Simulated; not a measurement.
# 2H-NbOSe monolayer in a perpendicular field

Aim: how the 2H-NbOSe monolayer screens a field along its normal, and what the field does to its bands. A positive field points along +c.

Main program and level: unnamed code; plane-wave DFT, PBE-D3(BJ), built-in PAW (set soft_1); PAW set soft_1.

Most raw output is cut from this account.

## (1) Set-up

The cell holds 3 atoms: 1 Se, 1 Nb and 1 O. Its edges and angles: a = 3.210 Å, b = 3.210 Å, c = 37.159 Å, α = 90.0°, β = 90.0°, γ = 120.0°. Vacuum lies along c.

## (2) Relaxing the slab

The starting cell is a guess, so the in-plane lattice and the atoms are relaxed first, with the slab cut off from its images along the normal.

The input, input.yaml:

```yaml
crystal:
  lattice:
    - [3.210232, 0.0, 0.0]
    - [-1.605116, 2.780142464, 0.0]
    - [0.0, 0.0, 37.1592870723]
  atoms:
    - { symbol: Se, position: [0.3333333333, 0.6666666667, 0.4588354983] }
    - { symbol: Nb, position: [0.0, 0.0, 0.5115238329], spin: 1.0 }
    - { symbol: O, position: [0.3333333333, 0.6666666667, 0.5411645017] }
  periodic: [true, true, false]
magnetization:
  spin_polarized: true
kpoints:
  mp_grid: { grid: [12, 12, 1] }
hamiltonian:
  xc: pbe
  dispersion: d3bj
  pseudopotentials: { kind: paw, paw: { folder: soft_1 } }
scf:
  occupations: { method: fermi_dirac, width: 0.05 }
  convergence: { dr2_threshold: 1.0e-09 }
relax:
  f_tol: 0.004
  max_steps: 90
  cell: {}
output:
  write_potential: true
  write_density: true
  volumetric_format: npy
```

Launch:

```sh
$ dft run input.yaml --threads 2 --pin off --max-ram 3072MiB --backend cpu --events-out ev --progress --plain --runs-dir out
```

It took 97 s on 2 threads of Arm Neoverse V2, shared host; peak memory 0.66 GiB; 3.2 min of CPU time.

Relaxation path:

| step | energy less that of the first step (eV) | largest force component (eV/Å) | volume (Å³) |
| --- | --- | --- | --- |
| 1 | 0.0000 | 1.8862 | 331.64 |
| 2 | -0.1147 | 1.9318 | 330.90 |
| 3 | -0.2175 | 0.2690 | 329.99 |
| 4 | -0.2208 | 0.0360 | 328.98 |
| 5 | -0.2209 | 0.0060 | 328.89 |
| 6 | -0.2209 | 0.0006 | 328.91 |
| 7* | -0.2206 | 0.0005 | 328.91 |

Relaxation steps marked * repeat the geometry before them on a plane-wave basis chosen anew for their cell, so energy and pressure can jump there.

Forces are held to the 6 operations that the run works with; a distortion that breaks them can't arise in this run.

| cell as run | before | after | change |
| --- | --- | --- | --- |
| a (Å) | 3.210 | 3.197 | -0.4 % |
| b (Å) | 3.210 | 3.197 | -0.4 % |

The atoms that moved most (Å, along periodic axes as changes of fractional coordinates times the final cell, across vacuum about the mean position):

| atom | dx | dy | dz | length |
| --- | --- | --- | --- | --- |
| Se1 | 0.000 | 0.000 | 0.119 | 0.119 |
| O3 | 0.000 | 0.000 | -0.106 | 0.106 |
| Nb2 | 0.000 | 0.000 | -0.013 | 0.013 |

Final coordinates:

```
Se Nb O
1.0
     3.19700    0.00000    0.00000
    -1.59850    2.76868    0.00000
     0.00000    0.00000   37.15929
Se Nb O
1 1 1
Direct
  0.33333 0.66667 0.46204
  0.00000 0.00000 0.51118
  0.33333 0.66667 0.53830
```

Numbers from this step:

* energy at zero smearing: -10591.5649 eV
* total moment: 0.6599 μB
* site moments: 0.002248, 0.2417, 0.08049 μB

Site moment by atom:

| atom | site moment (μB) |
| --- | --- |
| Se1 | 0.002 |
| Nb2 | 0.242 |
| O3 | 0.080 |

The lattice constant a goes from 3.210 to 3.197 Å.

## (3) Single point, field 0

A sawtooth potential applies the field, turning back in the middle of the vacuum. With the dipole correction the typed value is the field outside the slab. The induced dipole is small, so the SCF threshold is tight.

The cell differs from the one that the last finished run ended in (c 37.159 → 20.834 Å).

The input, input.yaml:

```yaml
crystal:
  lattice:
    - [3.1969981879, 0.0, 0.0]
    - [-1.598499094, 2.7686816466, 0.0]
    - [0.0, 0.0, 20.8338084307]
  atoms:
    - { symbol: Se, position: [0.3333333333, 0.6666666667, 0.4319901486] }
    - { symbol: Nb, position: [0.0, 0.0, 0.5196289255], spin: 0.24 }
    - { symbol: O, position: [0.3333333333, 0.6666666667, 0.5680098514], spin: 0.08 }
magnetization:
  spin_polarized: true
kpoints:
  mp_grid: { grid: [18, 18, 1] }
  band_path:
    path: [[0, 0, 0], [0.5, 0, 0], [0.33333333, 0.33333333, 0], [0, 0, 0]]
    npoints: 16
hamiltonian:
  xc: pbe
  dispersion: d3bj
  pseudopotentials: { kind: paw, paw: { folder: soft_1 } }
scf:
  occupations: { method: fermi_dirac, width: 0.02585 }
  convergence: { dr2_threshold: 1.0e-10 }
efield:
  axis: 3
  dipole_correction: true
  ramp_position: 0.97
  ramp_width: 0.06
  amplitude: 0
output:
  dos: { projected: true, e_range: [-6, 5] }
  write_potential: true
  write_density: true
  volumetric_format: npy
  elf: true
```

Run time: 30 s. Hardware: 2 threads; peak memory 0.62 GiB.

Numbers from this step:

```
energy at zero smearing        : -10591.5650 eV
total moment                   : 0.6608 μB
site moments                   : 0.003001, 0.2432, 0.07878 μB
work function, upper face      : 5.524 eV
work function, lower face      : 5.071 eV
dipole along the normal        : -0.02218 e·Å
step between the vacuum levels : 0.4533 eV
```

Running mean over a fixed 2.7 Å (it still follows the layers) of the planar mean; the ramp of the sawtooth is left out. Table of electron's electrostatic potential energy less the Fermi level by z:

| z (Å) | electron's electrostatic potential energy less the Fermi level (eV) |
| --- | --- |
| 2.89 | 5.07 |
| 3.33 | 5.07 |
| 3.76 | 5.07 |
| 4.05 | 5.07 |
| 4.49 | 5.07 |
| 4.92 | 5.07 |
| 5.35 | 5.06 |
| 5.79 | 5.04 |
| 6.08 | 5.01 |
| 6.51 | 4.83 |
| 6.94 | 4.17 |
| 7.38 | 2.85 |
| 7.81 | 1.48 |
| 8.25 | -0.0404 |
| 8.54 | -1.04 |
| 8.97 | -3.03 |
| 9.40 | -6.10 |
| 9.84 | -8.73 |
| 10.27 | -10.2 |
| 10.56 | -10.7 |
| 11.00 | -10.4 |
| 11.43 | -9.08 |
| 11.86 | -6.56 |
| 12.30 | -2.91 |
| 12.59 | -0.544 |
| 13.02 | 2.39 |
| 13.46 | 4.40 |
| 13.89 | 5.31 |
| 14.32 | 5.48 |
| 14.76 | 5.51 |
| 15.05 | 5.52 |
| 15.48 | 5.52 |
| 15.91 | 5.52 |
| 16.35 | 5.52 |
| 16.78 | 5.52 |
| 17.07 | 5.52 |
| 17.51 | 5.52 |
| 17.94 | 5.52 |

The density of states has structure finer than the step of the table below, so its rows give means over 0.25 eV, whole bins alone (the curve runs from -6 to 1.99 eV). Peaks (eV: height): total -5.860: 7.56, -5.010: 6.91, -4.840: 6.53, -2.140: 8.49, -2.060: 10.9, -0.460: 6.24, 0.040: 12.2; up -5.860: 5.42, -5.450: 2.62, -5.010: 5.08, -4.900: 2.91, -2.800: 2.38, -2.140: 6.74, -0.460: 6.24; down -5.670: 4.37, -4.840: 4.78, -4.760: 3.26, -4.400: 2.27, -2.060: 9.81, 0.040: 12.0.

Table of density of states by energy, zero at the Fermi level; means over each step; values in states/eV a cell:

| energy (eV) | total | up | down |
| --- | --- | --- | --- |
| -5.75 | 4.17 | 1.17 | 3.01 |
| -5.50 | 2.82 | 1.98 | 0.845 |
| -5.25 | 4.22 | 2.00 | 2.22 |
| -5.00 | 4.73 | 2.59 | 2.14 |
| -4.75 | 3.68 | 1.22 | 2.46 |
| -4.50 | 1.61 | 0.785 | 0.821 |
| -4.25 | 1.93 | 0.954 | 0.981 |
| -4.00 | 1.54 | 0.623 | 0.913 |
| -3.75 | 0.810 | 0.413 | 0.397 |
| -3.50 | 0.804 | 0.389 | 0.415 |
| -3.25 | 0.750 | 0.383 | 0.368 |
| -3.00 | 0.939 | 0.545 | 0.394 |
| -2.75 | 1.60 | 0.738 | 0.863 |
| -2.50 | 1.07 | 0.708 | 0.363 |
| -2.25 | 4.14 | 2.52 | 1.62 |
| -2.00 | 3.36 | 1.03 | 2.33 |
| -1.75 | 1.22 | 0.611 | 0.613 |
| -1.50 | 1.59 | 0.932 | 0.662 |
| -1.25 | 1.98 | 0.882 | 1.10 |
| -1.00 | 0.880 | 0.365 | 0.515 |
| -0.75 | 0.280 | 0.00208 | 0.278 |
| -0.50 | 2.71 | 2.71 | 0 |
| -0.25 | 0.552 | 0.552 | 0 |
| 0.00 | 3.37 | 0.254 | 3.11 |
| 0.25 | 0.906 | 0.194 | 0.712 |
| 0.50 | 0.439 | 0.180 | 0.259 |
| 0.75 | 0.357 | 0.160 | 0.197 |
| 1.00 | 0.176 | 0 | 0.176 |
| 1.25 | 0.146 | 0 | 0.146 |
| 1.50 | 0.0992 | 0.0992 | 0 |
| 1.75 | 0.481 | 0.481 | 0 |

Projected DOS per atom over height of the atomic layer and energy from the Fermi level. Layers: Se Nb O from below.

Ten even steps from '0' (0.01 states/eV) to '9' (2.73 states/eV), each cell a mean:
```
010
000
000
000
010
051
041
010
220
320
310
923
200
300
100
100
202
104
127
248
335
158
```
Columns: height of the atomic layer (Å) from 9 to 11.8 (not evenly spaced); rows upwards: energy from the Fermi level (eV) from -5.96 to 1.96.

Projected DOS per atom, spin up over height of the atomic layer and energy from the Fermi level. Layers: Se Nb O from below.

Ten even steps from '0' (0.00 states/eV) to '9' (1.38 states/eV), each cell a mean:
```
030
000
000
000
000
010
192
010
120
320
210
922
200
311
100
100
202
104
115
249
346
147
```
Columns: height of the atomic layer (Å) from 9 to 11.8 (not evenly spaced); rows upwards: energy from the Fermi level (eV) from -5.96 to 1.96.

Projected DOS per atom, spin down over height of the atomic layer and energy from the Fermi level. Layers: Se Nb O from below.

Ten even steps from '0' (0.00 states/eV) to '9' (1.47 states/eV), each cell a mean:
```
000
000
000
000
010
092
000
000
220
310
310
922
200
200
100
100
203
003
239
237
224
258
```
Columns: height of the atomic layer (Å) from 9 to 11.8 (not evenly spaced); rows upwards: energy from the Fermi level (eV) from -5.96 to 1.96.

Deep bands are left out, so band numbers here count from the lowest band kept and differ from the log's. Electronic bands along the path, in eV, zero at the Fermi level; # counts the bands kept:

| point | up #5 | up #6 | up #7 | up #8 | down #5 | down #6 | down #7 | down #8 |
| --- | --- | --- | --- | --- | --- | --- | --- | --- |
| Γ | -0.88 | -0.88 | 0.82 | 2.99 | -0.66 | -0.66 | 1.31 | 3.16 |
| halfway | -2.30 | -1.29 | -0.25 | 2.08 | -2.24 | -1.13 | 0.24 | 2.31 |
| M | -2.14 | -1.26 | -0.52 | 2.12 | -2.05 | -1.19 | 0.00 | 2.50 |
| halfway | -2.65 | -2.15 | -0.37 | 1.81 | -2.53 | -2.06 | 0.16 | 2.23 |
| K | -3.75 | -2.18 | -0.56 | 1.54 | -3.66 | -2.09 | 0.03 | 1.96 |
| halfway | -2.46 | -1.74 | -0.32 | 2.04 | -2.36 | -1.61 | 0.17 | 2.31 |
| Γ | -0.88 | -0.88 | 0.82 | 2.99 | -0.66 | -0.66 | 1.31 | 3.16 |

Spin density in the ca plane at fractional y = 0.667, with atoms of Se and O within 0.2 Å of it.

Ten even steps from '0' (0.00 e/Å³) to '9' (0.10 e/Å³), each cell a mean:
```
00000000000000000002673100000000000000000000
00000000000000000002674100000000000000000000
00000000000000000002442000000000000000000000
00000000000000000001110121000000000000000000
00000000000000000000003883000000000000000000
00000000000000000000003993000000000000000000
00000000000000000000101221000000000000000000
00000000000000000001331000000000000000000000
```
Columns run along c (16.0 Å, from fractional 0.16 to 0.93 of the cell), rows up along a (3.2 Å). Atoms in or near the plane, at fractional coordinates: Se at (0.43, 0.33), O at (0.57, 0.33).

Electrostatic potential energy in the ca plane at fractional y = 0.667, with atoms of Se and O within 0.2 Å of it. With pseudopotentials it is smooth inside the atoms' cores, unlike the true potential.

Ten even steps from '0' (-21 eV) to '9' (5 eV), each cell a mean:
```
99999999999999999988876300368999999999999999
99999999999999999988876300368999999999999999
99999999999999999875566544578999999999999999
99999999999999998611115766423899999999999999
99999999999999998429922776000399999999999999
99999999999999998329922776000399999999999999
99999999999999998612214776312799999999999999
99999999999999999864456544578999999999999999
```
Columns run along c (16.0 Å, from fractional 0.09 to 0.86 of the cell; values clipped at the 3rd and 97th percentile), rows up along a (3.2 Å). Atoms in or near the plane, at fractional coordinates: Se at (0.43, 0.33), O at (0.57, 0.33).

ELF in the ca plane at fractional y = 0.667, with atoms of Se and O within 0.2 Å of it. It is the smooth field of the valence electrons, not physical close to the nuclei.

Values, 5 rows by 16 columns, each cell a mean:
```
0.00 0.00 0.00 0.00 0.00 0.03 0.17 0.30 0.22 0.27 0.07 0.01 0.00 0.00 0.00 0.00
0.00 0.00 0.00 0.00 0.01 0.18 0.53 0.61 0.29 0.25 0.36 0.09 0.00 0.00 0.00 0.00
0.00 0.00 0.00 0.00 0.07 0.58 0.81 0.54 0.42 0.55 0.75 0.32 0.02 0.00 0.00 0.00
0.00 0.00 0.00 0.00 0.09 0.64 0.80 0.39 0.42 0.58 0.73 0.37 0.02 0.00 0.00 0.00
0.00 0.00 0.00 0.00 0.03 0.34 0.73 0.71 0.35 0.35 0.58 0.17 0.01 0.00 0.00 0.00
```
Columns run along c (16.0 Å, from fractional 0.09 to 0.86 of the cell), rows up along a (3.2 Å). Atoms in or near the plane, at fractional coordinates: Se at (0.43, 0.33), O at (0.57, 0.33).

The work function of the upper face is 5.52 eV.

## (4) Single point, field 0.1 V/Å

input.yaml: that of step 3 with these lines changed.

```diff
@@ -26,7 +26,6 @@
   dipole_correction: true
-  ramp_position: 0.97
-  ramp_width: 0.06
-  amplitude: 0
+  ramp_position: 0.9213
+  ramp_width: 0.1315
+  amplitude: 0.1
 output:
-  dos: { projected: true, e_range: [-6, 5] }
   write_potential: true
@@ -34,2 +33 @@
   volumetric_format: npy
-  elf: true
```

Run time: 34 s. Hardware: 2 threads; peak memory 0.62 GiB; 59 s of CPU time.

The dipole is -1.3e-4 e·Å, 0.0220 e·Å from its value without field.

## (5) Single point, field -0.1 V/Å

input.yaml: that of step 4 with these lines changed.

```diff
@@ -28,3 +28,3 @@
   ramp_width: 0.1315
-  amplitude: 0.1
+  amplitude: -0.1
 output:
```

Elapsed: 28 s, on 2 threads; peak memory 0.63 GiB.

The dipole is -0.0442 e·Å, -0.0220 e·Å from its value without field.

## (6) Response, atoms held

This step: plane-wave DFT, PBE-D3(BJ), built-in PAW (set soft_1); response to a field along the normal, atoms held; PAW set soft_1.

The dipoles give the slope, and the difference of two potentials shows where the field is screened.

This step gave:

| Quantity | Value |
| --- | --- |
| equivalent conductor thickness p/(ε₀AE) | 4.505 Å |
| distance between the outer atoms | 2.834 Å |

Dipole of the cell against applied field:

| applied field (V/Å) | dipole of the cell (e·Å) |
| --- | --- |
| -0.1000 | -0.0442 |
| 0.0000 | -0.0222 |
| 0.1000 | -1.3e-4 |

The total moment stays at 0.661 μB for applied field from -0.1 to 0.1 V/Å.

Local field over the applied field, running mean. From the potentials at -0.1 and 0.1 V/Å; running mean over 2.5 Å. The local field over applied field by z:

| z (Å) | local field over applied field |
| --- | --- |
| 4.05 | 1.000 |
| 4.49 | 0.999 |
| 4.92 | 0.997 |
| 5.35 | 0.991 |
| 5.79 | 0.977 |
| 6.22 | 0.944 |
| 6.66 | 0.875 |
| 7.09 | 0.761 |
| 7.52 | 0.617 |
| 7.96 | 0.461 |
| 8.39 | 0.302 |
| 8.83 | 0.166 |
| 9.26 | 0.0856 |
| 9.69 | 0.0537 |
| 10.13 | 0.0408 |
| 10.71 | 0.0728 |
| 11.14 | 0.141 |
| 11.57 | 0.242 |
| 12.01 | 0.367 |
| 12.44 | 0.518 |
| 12.88 | 0.673 |
| 13.31 | 0.806 |
| 13.74 | 0.907 |
| 14.18 | 0.963 |
| 14.61 | 0.987 |
| 15.05 | 0.995 |
| 15.48 | 0.999 |
| 15.91 | 1.000 |
| 16.35 | 1.000 |
| 16.78 | 1.000 |

Electrons, planar mean, per unit field. Table of induced electron density by z:

| z (Å) | induced electron density (e/Å³ per V/Å) |
| --- | --- |
| 4.05 | 1.5e-6 |
| 4.49 | 4.4e-6 |
| 4.92 | 1.3e-5 |
| 5.35 | 3.8e-5 |
| 5.79 | 1.0e-4 |
| 6.22 | 2.7e-4 |
| 6.66 | 6.5e-4 |
| 7.09 | 0.00146 |
| 7.52 | 0.00280 |
| 7.96 | 0.00367 |
| 8.39 | 0.00203 |
| 8.83 | 0.00106 |
| 9.26 | 0.00109 |
| 9.69 | -1.5e-4 |
| 10.13 | -0.00161 |
| 10.71 | 7.6e-4 |
| 11.14 | 1.8e-4 |
| 11.57 | -0.00224 |
| 12.01 | -0.00177 |
| 12.44 | -0.00373 |
| 12.88 | -0.00255 |
| 13.31 | -0.00114 |
| 13.74 | -4.4e-4 |
| 14.18 | -1.5e-4 |
| 14.61 | -5.1e-5 |
| 15.05 | -1.6e-5 |
| 15.48 | -4.9e-6 |
| 15.91 | -1.5e-6 |
| 16.35 | -4.7e-7 |
| 16.78 | -1.3e-7 |

By hand: between -0.1 and 0.1 V/Å the dipole changes by 0.04407 e·Å, a slope of 0.2204 e·Å²/V. A perfect conductor of thickness t has p = ε₀AEt, so t = 180.95 × 0.2204 / 8.851 = 4.51 Å (e/ε₀ = 180.95 V·Å, A in Å²).

The induced dipole is that of a conductor 4.51 Å thick.

## (7) What came out

- gap without field: none
- work function, upper face: 5.52 eV
- step between the vacuum levels: 0.453 eV
- equivalent conductor thickness, atoms held: 4.51 Å

What this shows: The induced dipole equals that of a perfect conductor 4.51 Å thick, while the outer atoms lie 2.83 Å apart. The two faces differ: the vacuum level above lies 0.45 eV higher than the one below. There is no gap over 0.03 eV, with or without the field. For an open d or f shell that can be the fault of a semilocal functional without a Hubbard term. The magnetic order is the one reached from the typed start; other orders were not compared. Spin-orbit coupling is left out.

[Logs are printed without paths, hosts, clocks, repeated set-up lines and the standing remarks that a program may print on its own settings, such as how far it seeks lower states.]

[Hosts, paths, dates, database ids (printed as entryN), source tags and the programs' standing remarks are cut or masked in the printed files.]

[Maps of the electrostatic potential energy from the program leave out the sawtooth potential of an applied field or a dipole correction, so their vacuum need not be flat; planar profiles and work functions include it.]
